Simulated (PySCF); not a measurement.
Gas-phase reaction: 2 Al + 3 CH2 + 3 H2 + CF2 ⇌ 2 Al(CH3)2F

Energies from PySCF, thermal terms from the rigid-rotor harmonic-oscillator model, ideal gas at 1 bar. † marks an energy on the PBE0/def2-TZVP geometry and frequencies; other levels use their own. CCSD(T) freezes the core. 6-31G* has spherical d functions here. Open shells (unrestricted): Al (multiplicity 2), CH2 (multiplicity 3); the rest are closed-shell singlets. Spin-orbit splitting is ignored; it lowers the true energy and changes the entropy of Al. B3LYP is the form with VWN-RPA correlation. Al(CH3)2F: computed as isolated molecules; such fragments, hydroxides, amides, oligomers or adducts are transient or little studied in the gas. CCSD(T) isn't extrapolated to the basis-set limit.

LDA/def2-TZVP† gives ΔH°(298 K) = -2834 kJ.

Problem. What do B3LYP/6-31G*, PBE0/def2-QZVP†, CCSD(T)/def2-SVP† give?

Solution. B3LYP/6-31G*: -2466 kJ; PBE0/def2-QZVP†: -2536 kJ; CCSD(T)/def2-SVP†: -2425 kJ. For scale, ΔH°(298 K) is -2834 kJ at this level, -2562 kJ at ωB97M-V/def2-TZVP†, and runs from -2834 to -1985 kJ over the 19 levels computed.
